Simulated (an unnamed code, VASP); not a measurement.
## Cross-check of Ta3N2F2 between VASP and the unnamed code

One calculation is typed for both programs; each brings its own data sets. How far apart do they land? Of the first pair: The structure shown is the start of the unnamed-code relaxation below; VASP solves that cell, so the two are compared at the walk's first step.

Calculated with the unnamed code; plane waves, with VASP 6.6.1 beside it; PBE.

## (1) The starting structure

The cell holds 7 atoms: 2 F, 3 Ta and 2 N. Cell: a = 3.120 Å, b = 3.120 Å, c = 22.300 Å, α = 90.0°, β = 90.0°, γ = 120.0°. It derives from Ta3N2. Kind MXene sheet; termination F; lattice typed, then relaxed in the plane. Vacuum lies along c.

## (2) the unnamed code: relaxation, PBE

The unnamed code runs on its default PAW (the set named soft_2) files.

The two programs are compared at the cell with which this relaxation starts, whose forces are those of its first step.

The input, input.yaml:

```yaml
crystal:
  lattice:
    - [3.12, 0.0, 0.0]
    - [-1.56, 2.7019992598, 0.0]
    - [0.0, 0.0, 22.3]
  atoms:
    - { symbol: F, position: [0.666666667, 0.333333333, 0.66367713] }
    - { symbol: Ta, position: [0.333333333, 0.666666667, 0.607623318], spin: -0.6 }
    - { symbol: "N", position: [0.0, 0.0, 0.553811659] }
    - { symbol: Ta, position: [0.666666667, 0.333333333, 0.5], spin: -0.6 }
    - { symbol: "N", position: [0.333333333, 0.666666667, 0.446188341] }
    - { symbol: Ta, position: [0.0, 0.0, 0.392376682], spin: -0.6 }
    - { symbol: F, position: [0.666666667, 0.333333333, 0.33632287] }
magnetization:
  spin_polarized: true
kpoints:
  mp_grid: { grid: [12, 12, 1] }
scf:
  occupations: { method: fermi_dirac, width: 0.05 }
  n_extra_bands: 8
hamiltonian:
  xc: pbe
  pseudopotentials: { kind: paw }
output:
  forces: true
  write_potential: true
  volumetric_format: []
relax:
  f_tol: 0.03
  max_steps: 45
  cell: { fix: [c, alpha, beta] }
```

Launch:

```
dft run input.yaml --threads 8 --pin off --max-ram 12288MiB --backend cpu --events-out ev --progress --plain --runs-dir out
```

Numbers of over 12 decimals in the logs are rounded to 6 here.

Log:

```text
scf.n_extra_bands = 8 over 32 filled bands (N_el = 63.0): the run solves 40 bands
Engine: dft, aarch64-unknown-linux-gnu
Pseudopotentials: kind: paw
Pseudopotential: F, paw, valence charge 7, recommended cutoff 420 eV (normal), F.paw
Pseudopotential: Ta, paw, valence charge 13, recommended cutoff 420 eV (normal), Ta.paw
Pseudopotential: N, paw, valence charge 5, recommended cutoff 420 eV (normal), N.paw
Functional definition: PBE
  parameter kappa = 0.804
  parameter beta = 0.066725
  exchange = pbe_x(kappa = kappa, mu = beta*pi^2/3)
  correlation = pbe_c(beta = beta)
Crystal: 7 atoms, lattice volume = 187.994 Å³
Basis set: ecut = 420 eV, 3651 PW (Γ), exchange–correlation on 48×48×300 points (8 copies of the dense FFT grid, shifted against one another)
Bands: 40, of which v1, the nominal top of the filled ones, is band 32 counted from 1 (31 counted from 0)
Symmetry: 12 space group operations
Space group: P-3m1 (ITA 164), of the structure as read, at distance tolerance 5.7e-5 Å
Magnetic group: BNS 164.85 (UNI 1315), of the structure as read, at distance tolerance 5.7e-5 Å
k-points: 19 of 144
Non-local potential: F, projectors of the file, l = 0: 2, l = 1: 2, l = 2: 1
Non-local potential: Ta, projectors of the file, l = 0: 3, l = 1: 2, l = 2: 2, l = 3: 1
Non-local potential: N, projectors of the file, l = 0: 2, l = 1: 2, l = 2: 1
PAW form: soft (Blöchl's): semilocal exchange-correlation on the pseudo side does not see the compensation charge
PAW one-centre angular grid: F, 110 points (default); XC on 64 Gauss nodes
PAW one-centre angular grid: Ta, 590 points (default); XC on 64 Gauss nodes
PAW one-centre angular grid: N, 110 points (default); XC on 64 Gauss nodes
Initial density: superposition of atomic densities (neutral atoms: chi_scale 0, normalization atom)
Starting moments: Σ|m| = 1.8 μB on 3 of 7 sites
Initial wavefunctions: pseudopotential atomic-orbital guess
Functional: x = pbe(κ = 0.804, μ = 0.219515), c = pbe(β = 0.066725)
SCF iter   1: F=—  HF=-32189.762666 eV  |F-HF|=—  |Δ(HF+E_count)|=         —  Δρ=4.58e-2 (↑4.31e-2 ↓4.58e-2)  dr2=2.49e1  dr2_m=7.23e-2  M=-0.685 μB ∫|m|=0.702 μB  β_m=0.30  ethr=3.10e-3  ⟨swp⟩=9.6  Hψ=8124  notcnv=0
Mixer restart at iter 1: flushing history
preconditioner: auto → LDOS  [metal: Δε(μ)=0.025 eV  Ē_g=11.159 eV  σ=0.050 eV  W_gap=0.12  n_scr=16 (ndim 8)  ℏωp=16.0 eV  f_vac=0.566  D(μ)=2.48/eV (n_scr^D=10)]
spin=Collinear: LDOS preconditioning applied to the charge; magnetization (m = ρ↑ − ρ↓) channel mixes plain (no charge-response kernel on spin).
SCF iter   2: F=—  HF=-32186.246366 eV  |F-HF|=—  |Δ(HF+E_count)|=    3.52e0  Δρ=2.77e-2 (↑2.59e-2 ↓2.77e-2)  dr2=9.51e0  dr2_m=4.53e-2  M=-0.554 μB ∫|m|=0.590 μB  β_m=0.52  ethr=3.10e-3  ⟨swp⟩=3.2  Hψ=2973  notcnv=0  defer=49
SCF iter   3: F=—  HF=-32184.337869 eV  |F-HF|=—  |Δ(HF+E_count)|=    1.91e0  Δρ=5.10e-3 (↑4.38e-3 ↓5.10e-3)  dr2=5.71e-2  dr2_m=9.10e-3  M=-0.248 μB ∫|m|=0.295 μB  β_m=0.60  ethr=3.10e-3  ⟨swp⟩=5.6  Hψ=4147  notcnv=0  defer=50
SCF iter   4: F=—  HF=-32184.389822 eV  |F-HF|=—  |Δ(HF+E_count)|=         —  Δρ=2.64e-3 (↑2.02e-3 ↓2.64e-3)  dr2=7.72e-3  dr2_m=6.80e-3  M=-0.047 μB ∫|m|=0.084 μB  β_m=0.60  ethr=9.06e-5  ⟨swp⟩=3.7  Hψ=3045  notcnv=0  defer=37
SCF iter   5: F=—  HF=-32184.391413 eV  |F-HF|=—  |Δ(HF+E_count)|=   1.59e-3  Δρ=1.11e-3 (↑9.22e-4 ↓1.11e-3)  dr2=6.00e-4  dr2_m=1.46e-3  M=-0.024 μB ∫|m|=0.047 μB  β_m=0.78  ethr=1.23e-5  ⟨swp⟩=2.3  Hψ=2493  notcnv=0  defer=37
SCF iter   6: F=—  HF=-32184.392526 eV  |F-HF|=—  |Δ(HF+E_count)|=   1.11e-3  Δρ=2.08e-4 (↑2.08e-4 ↓1.69e-4)  dr2=3.99e-5  dr2_m=4.74e-5  M=-0.004 μB ∫|m|=0.011 μB  β_m=0.86  ethr=9.53e-7  ⟨swp⟩=2.8  Hψ=3169  notcnv=0  defer=37
SCF iter   7: F=—  HF=-32184.392535 eV  |F-HF|=—  |Δ(HF+E_count)|=   9.97e-6  Δρ=5.69e-5 (↑4.80e-5 ↓5.69e-5)  dr2=8.37e-6  dr2_m=3.03e-6  M=-0.001 μB ∫|m|=0.003 μB  β_m=0.85  ethr=6.34e-8  ⟨swp⟩=2.8  Hψ=3119  notcnv=0  defer=37
SCF iter   8: F=—  HF=-32184.392538 eV  |F-HF|=—  |Δ(HF+E_count)|=   2.23e-6  Δρ=1.35e-5 (↑1.35e-5 ↓1.03e-5)  dr2=5.73e-7  dr2_m=1.49e-7  M=-0.000 μB ∫|m|=0.001 μB  β_m=0.86  ethr=1.33e-8  ⟨swp⟩=2.7  Hψ=2904  notcnv=0  defer=37
SCF iter   9: F=—  HF=-32184.392538 eV  |F-HF|=—  |Δ(HF+E_count)|=   3.31e-7  Δρ=4.07e-6 (↑4.07e-6 ↓3.58e-6)  dr2=9.08e-8  dr2_m=1.03e-8  M=-0.000 μB ∫|m|=0.000 μB  β_m=0.83  ethr=9.09e-10  ⟨swp⟩=2.7  Hψ=2767  notcnv=0  defer=37
SCF iter  10: F=—  HF=-32184.392538 eV  |F-HF|=—  |Δ(HF+E_count)|=   1.71e-8  Δρ=1.07e-6 (↑9.40e-7 ↓1.07e-6)  dr2=2.89e-9  dr2_m=1.09e-9  M=-0.000 μB ∫|m|=0.000 μB  β_m=0.81  ethr=1.44e-10  ⟨swp⟩=2.3  Hψ=2374  notcnv=0  defer=37
SCF iter  11: F=—  HF=-32184.392538 eV  |F-HF|=—  |Δ(HF+E_count)|=   4.85e-9  Δρ=3.00e-7 (↑2.56e-7 ↓3.00e-7)  dr2=9.16e-11  dr2_m=1.06e-10  M=-0.000 μB ∫|m|=0.000 μB  β_m=0.86  ethr=4.59e-12  ⟨swp⟩=3.1  Hψ=3198  notcnv=0  defer=37
[...]
SCF iter   2: F=—  HF=-32184.874442 eV  |F-HF|=—  |Δ(HF+E_count)|=   5.35e-5  Δρ=1.73e-6 (↑1.73e-6 ↓1.72e-6)  dr2=8.26e-9  dr2_m=1.86e-11  M=-0.000 μB ∫|m|=0.000 μB  β_m=0.49  ethr=4.29e-11  ⟨swp⟩=3.8  Hψ=4110  notcnv=0
SCF iter   3: F=—  HF=-32184.874442 eV  |F-HF|=—  |Δ(HF+E_count)|=   1.83e-8  Δρ=8.62e-7 (↑8.62e-7 ↓8.59e-7)  dr2=1.11e-9  dr2_m=1.11e-11  M=-0.000 μB ∫|m|=0.000 μB  β_m=0.67  ethr=1.31e-11  ⟨swp⟩=2.0  Hψ=2156  notcnv=0
SCF iter   4: F=—  HF=-32184.874442 eV  |F-HF|=—  |Δ(HF+E_count)|=  4.00e-10  Δρ=8.25e-8 (↑7.77e-8 ↓8.25e-8)  dr2=3.66e-11  dr2_m=2.71e-12  M=-0.000 μB ∫|m|=0.000 μB  β_m=0.68  ethr=1.76e-12  ⟨swp⟩=3.0  Hψ=3248  notcnv=0
SCF iter   5: F=-32184.874442 eV  HF=-32184.874442 eV  |F-HF|=2.51e-10  |Δ(HF+E_count)|=  3.35e-10  Δρ=3.84e-8 (↑3.84e-8 ↓2.98e-8)  dr2=1.25e-11  dr2_m=6.74e-13  M=-0.000 μB ∫|m|=0.000 μB  ethr=1.00e-12  ⟨swp⟩=8.9  Hψ=8848  notcnv=0
the starting moments were not kept: the SCF closed with an absolute magnetisation of 3.7e-6 μB, where they sum to 1.8 μB in size (3 sites). That is at most 0.1 of that sum. Measured as dr2_m measures the in/out step, that magnetisation stands 1.1e-12 eV from none, at or under the dr2_threshold of 7.0e-11 eV: it is no larger than a step whose dr2_m would equal this threshold.
SCF 8 converged in 5 iterations: F = -32184.874442 eV  dr2 = 1.25e-11
relax step   8: F+E_penalty+E_count = -32184.87444234 eV  Δ(F+E_penalty+E_count) = +4.648e-4 eV  max|allowed force component| = 4.840e-3 eV/Å  Δτ_max = 0.0000 Å  P = +0.043 GPa  Ω = 181.597 Å³  fix = [c, alpha, beta]  reactions: c +0.039 GPa  stress off target by 4.56e-2 GPa on what of the cell is left free  SCF on the basis re-selected at this cell (its energy is not comparable with the rows above)  (5 SCF iters)
basis re-selected at this cell: Δ(F+E_penalty+E_count) = +4.648e-4 eV, ΔP = -0.003 GPa vs the last step (what re-selecting the basis moved, of the pressure what is left beyond the Pulay correction that the steps carried, after the strain that the cell walked since its last selection, with what the two solves' SCF thresholds leave and, on support functions, any second-order correction that the steps lacked; it is no m [...]
WARN: The output density's exchange-correlation potential varies sharply where the density is thin. Do not read a vacuum level from v_tot or v_xc, or from such a field of the output density. On a cell that repeats whose density bears no net charge and no dipole along the vacuum's axis use v_es (v_loc + v_h of the components); under efield.dipole_correction with no amplitude use v_es + v_field, which holds any externa [...]
SCF converged after 5 iterations
Magnetization: -0.0000 μB (31.5000 up, 31.5000 down)
Absolute magnetization: 0.0000 μB (∫|ρ↑−ρ↓|, with the PAW one-centre terms)
Spin contamination: 0.0000 ħ² per cell (⟨S²⟩ above its minimum at these occupations)
Per-site moments (μB) at R_I (Å): [(-1.0097607274797049e-7, 0.953563), (-6.752620720822384e-7, 0.893067), (7.318965249476713e-8, 0.893067), (7.039061068552775e-8, 0.895877), (7.318965235925823e-8, 0.893067), (-6.752620723608323e-7, 0.893067), (-1.0097607271376764e-7, 0.953563)]
Free energy (F): -32184.874442 eV
Harris-Foulkes:  -32184.874442 eV  (|F-HF|=2.51e-10)
Internal energy: -32184.847515 eV  (E = F + TS)
E sigma→0 (E₀):  -32184.860979 eV
Entropy (-TS):   -0.026927 eV (-3.847 meV/atom)
Fermi energy:    5.255255 eV
--- Per-component energies (eV) ---
  E_band       = -1097.215259
  E_kinetic    = 1782.947778
  E_local      = -62268.614455  (includes V_loc(G=0)·N_el)
  E_nonlocal   = 281.564115
  E_hartree    = 30295.082038
  E_xc         = -937.527639
  E_vxc        = -972.885698  (∫ρ·V_xc dr)
  E_paw        = -25846.201207  (= ΣΔE_a)
  E_vpaw       = -510.396431  (= ΣTr[D̂ρ^β])
  E_aug_tail   = 0.004802  (compensation charges beyond the density's cutoff)
  E_ewald      = 24507.897053
  E_smearing   = -0.026927  (= −TS)
  E_closure    = -0.000000  (closes the sum)
  Σ components = -32184.874442   (vs F -32184.874442, Δ=0.00e0)
--- Forces (eV/Å), atoms counted from 1 ---
  atom   1  F     -0.00000000    -0.00000000     0.00250661
  atom   2  Ta     0.00000000     0.00000000     0.00484049
  atom   3  N     -0.00000000    -0.00000000     0.00036625
  atom   4  Ta     0.00000000     0.00000000     0.00000000
  atom   5  N      0.00000000     0.00000000    -0.00036625
  atom   6  Ta    -0.00000000    -0.00000000    -0.00484049
  atom   7  F      0.00000000     0.00000000    -0.00250661
  max |Σ_I F_I| component: 2.31e-18 eV/Å
--- Stress (GPa, compression-positive) ---
        0.045644       0.000000      -0.000000
        0.000000       0.045644      -0.000000
       -0.000000      -0.000000       0.038892
  P = ⅓ Tr σ = 0.0434 GPa (0.434 kbar)
--- Band table (eV; the first three rows and the last of 38) ---
  k-point 0 ↑: bands = [... 28 lower, 3.0051, 3.5107, 3.5107, 4.5431, 5.1963, 5.1963, 5.5778, 5.7795, ... 4 higher]
  k-point 1 ↑: bands = [... 28 lower, 2.9730, 3.2991, 3.7101, 4.7464, 4.8208, 5.2632, 5.6555, 5.9929, ... 4 higher]
  k-point 2 ↑: bands = [... 28 lower, 2.2701, 3.7046, 4.2388, 4.2737, 4.8949, 5.6057, 5.8960, 6.4034, ... 4 higher]
  k-point 18 ↓: bands = [... 28 lower, 4.3823, 4.4270, 4.4270, 5.2188, 5.8526, 5.8526, 7.2199, 7.4816, ... 4 higher]
--- Relaxed structure (6 steps of the walk, 6 accepted, 2 SCFs on fresh bases) ---
  F+E_penalty+E_count = -32184.87444234 eV   max|allowed force component| = 4.840e-3 eV/Å   (the final SCF, on the basis selected at the relaxed cell)
  cell:  # Å, volume = 181.5971 Å³
    - [3.066456, 0.0, 0.0]
    - [-1.533228, 2.655629, 0.0]
    - [0.0, 0.0, 22.3]
  atoms:
    - { symbol: F, position: [0.666667, 0.333333, 0.678947] }
    - { symbol: Ta, position: [0.333333, 0.666667, 0.612291] }
    - { symbol: N, position: [1.2084060123489919e-17, -2.907726968487034e-17, 0.556410] }
    - { symbol: Ta, position: [0.666667, 0.333333, 0.500000] }
    - { symbol: N, position: [0.333333, 0.666667, 0.443590] }
    - { symbol: Ta, position: [1.2084060123489894e-17, -2.907726968487038e-17, 0.387709] }
    - { symbol: F, position: [0.666667, 0.333333, 0.321053] }
```

It took 20 s on 8 threads of Arm Neoverse V2, shared host; peak memory 0.86 GiB.

The column dr2 measures how far the density is from self-consistency, as an energy; F and HF (Harris–Foulkes) agree once it is small.

(Continued in part 2 of 2.)

[Lines on the potential files, build, host, timing and source positions are cut from VASP's logs without a mark.]

[Logs are printed without paths, hosts, clocks, repeated set-up lines and the standing remarks that a program may print on its own settings, such as how far it seeks lower states.]

[Hosts, paths, dates, database ids (printed as entryN), source tags and the programs' standing remarks are cut or masked in the printed files.]

[VASP runs that did not converge can be left out without a line of their own.]
